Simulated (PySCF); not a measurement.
FH2NZn, SMILES [NH2][Zn][F].

Geometry: PBE-D3(BJ)/def2-TZVP. The values are those of a single conformer.

Level of theory: PySCF with PBE0/def2-TZVPD.

Symmetry labels are those of the subgroup Cs that the program uses (full group Cs).

Problem. List the valence orbital energies around the gap with their symmetry. (Estimate from the structure and the level; the computed values follow.)

Solution. 
| orbital | symmetry | energy (eV) |
|---|---|---|
| HOMO−7 | A" | -14.99 |
| HOMO−6 | A' | -14.99 |
| HOMO−5 | A" | -12.99 |
| HOMO−4 | A' | -11.00 |
| HOMO−3 | A' | -10.59 |
| HOMO−2 | A" | -10.13 |
| HOMO−1 | A' | -10.11 |
| HOMO | A' | -7.68 |
| LUMO | A' | -1.20 |
| LUMO+1 | A" | -0.15 |
| LUMO+2 | A' | 0.16 |
| LUMO+3 | A' | 0.45 |
